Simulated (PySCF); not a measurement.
Gas-phase reaction: GaH(CH3)2 → GaH3 + CH3 + CH

Method: PySCF energies plus ideal-gas RRHO corrections (1 bar). † marks an energy on the PBE0/def2-TZVP geometry and frequencies; other levels use their own. 6-31G* has spherical d functions here. Open shells (unrestricted): CH3 (multiplicity 2), CH (multiplicity 2); the rest are closed-shell singlets. Spin-orbit splitting is ignored; it lowers the true energy and changes the entropy of CH. B3LYP is the form with VWN-RPA correlation. Ga: all electrons, no relativistic terms. GaH(CH3)2, GaH3: computed as isolated molecules; such fragments, hydroxides, amides, oligomers or adducts are transient or little studied in the gas. Warning, spin contamination: CH (BLYP/def2-TZVP†, PBE/def2-SVP, PBE0/def2-SVP†, PBE0/def2-TZVP, LDA/def2-TZVP†, ωB97M-V/def2-TZVP†, ωB97X-V/def2-TZVP†).

```json
[
 {"level": "B3LYP/6-31G*", "ΔH°(298 K), kJ": "829"},
 {"level": "BLYP/def2-TZVP†", "ΔH°(298 K), kJ": "…"},
 {"level": "PBE/def2-SVP", "ΔH°(298 K), kJ": "886"},
 {"level": "PBE0/def2-SVP†", "ΔH°(298 K), kJ": "874"},
 {"level": "PBE0/def2-TZVP", "ΔH°(298 K), kJ": "…"},
 {"level": "LDA/def2-TZVP†", "ΔH°(298 K), kJ": "…"},
 {"level": "ωB97M-V/def2-TZVP†", "ΔH°(298 K), kJ": "849"},
 {"level": "ωB97X-V/def2-TZVP†", "ΔH°(298 K), kJ": "…"}
]
```

Question: What belongs in the gaps?

Answer: 
- BLYP/def2-TZVP†, ΔH°(298 K), kJ: 802
- PBE0/def2-TZVP, ΔH°(298 K), kJ: 859
- LDA/def2-TZVP†, ΔH°(298 K), kJ: 1006
- ωB97X-V/def2-TZVP†, ΔH°(298 K), kJ: 850
